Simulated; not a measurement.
Unnamed-code run on BiB (P1, 2 atoms in the cell): self-consistent single point.

Method of the run: PBE (plane waves, PAW; the unnamed code).

```xyz
2
Lattice="0.0000 2.5928 2.5928 2.5928 0.0000 2.5928 2.5928 2.5928 0.0000" Properties=species:S:1:pos:R:3 pbc="T T T"
Bi    -0.0156     0.0112     0.0098
B      2.6084     2.5816     2.5830
```

Reference input (self-consistent single point, DFT, PBE, plane waves, default PAW files): kpoints.mp_grid.grid = 7 7 7; hamiltonian.xc = pbe; hamiltonian.pseudopotentials = {kind: paw} (the program's default PAW files); scf.occupations.method = methfessel_paxton; scf.occupations.width = 0.01 Ry. This run's input differs from it in these lines:

Input for the unnamed code:
```diff
@@ -14,3 +14,3 @@
 scf:
-  occupations: { method: methfessel_paxton, width: 0.01 Ry }
+  occupations: { method: methfessel_paxton, width: 0.022 Ry }
 output:
```

Output, abridged:

```
SCF iter   1: F=—  HF=-12550.044239 eV  |F-HF|=—  |Δ(HF+E_count)|=         —  Δρ=1.05e-3  dr2=4.03e-4  ethr=1.77e-3  ⟨swp⟩=5.0  Hψ=10835  notcnv=0
all-band conjugate gradients solve this SCF's bands
preconditioner: auto → Kerker (q_TF=auto, 2.444 Å⁻¹)
SCF iter   2: F=—  HF=-12550.043662 eV  |F-HF|=—  |Δ(HF+E_count)|=   5.77e-4  S|Δr|=    0.00e0  Δρ=6.80e-4  dr2=1.76e-4  ethr=2.24e-6  ⟨swp⟩=2.5  Hψ=5205  notcnv=0
SCF iter   3: F=—  HF=-12550.043747 eV  |F-HF|=—  |Δ(HF+E_count)|=   8.55e-5  S|Δr|=    0.00e0  Δρ=3.15e-4  dr2=3.95e-5  ethr=9.76e-7  ⟨swp⟩=2.7  Hψ=4011  notcnv=0
SCF iter   4: F=—  HF=-12550.043776 eV  |F-HF|=—  |Δ(HF+E_count)|=   2.90e-5  S|Δr|=    0.00e0  Δρ=1.54e-4  dr2=5.53e-6  ethr=2.19e-7  ⟨swp⟩=2.5  Hψ=3351  notcnv=0
SCF iter   5: F=-12550.043775 eV  HF=-12550.043775 eV  |F-HF|=2.92e-8  |Δ(HF+E_count)|=   1.03e-6  S|Δr|=    0.00e0  Δρ=1.13e-5  dr2=3.17e-8  ethr=5.56e-10  ⟨swp⟩=5.4  Hψ=12877  notcnv=0
SCF 1 converged in 5 iterations: F = -12550.043775 eV  dr2 = 3.17e-8
Stability not checked (fill_not_monotonic)
Free energy (F): -12550.043775 eV
Internal energy: -12550.040694 eV  (E = F + TS)
E sigma→0 (E₀):  -12550.043005 eV
Entropy (-TS):   -0.003081 eV (-1.541 meV/atom)
Fermi energy:    12.770625 eV
--- Forces (eV/Å), atoms counted from 1 ---
  atom   1  Bi     0.05759963    -0.04057403    -0.03538153
  atom   2  B     -0.05762640     0.04059319     0.03539864
--- Stress (GPa, compression-positive) ---
        4.862068       0.011772       0.010269
        0.011772       4.805603      -0.007247
        0.010269      -0.007247       4.791922
  P = ⅓ Tr σ = 4.8199 GPa (48.199 kbar)
  The stress holds the Pulay correction. Without it, at fixed plane waves, as pw.x and ABINIT print it: P = 4.7332 GPa
```

The run converged in 5 iterations. Against the reference run the free energy falls by 1.2 meV/atom, the pressure goes from 4.64 to 4.82 GPa and the largest force hardly changes (0.078 to 0.079 eV/Å).

The starting cell was generated: these elements placed on a structure prototype, without a prior relaxation; it need not be a known phase or ordering of this composition. Its atoms were displaced at random. With a pressure of about 5 GPa the cell is away from its equilibrium volume at this level. The unnamed code's pressure includes its estimate of the finite-basis (Pulay) stress.
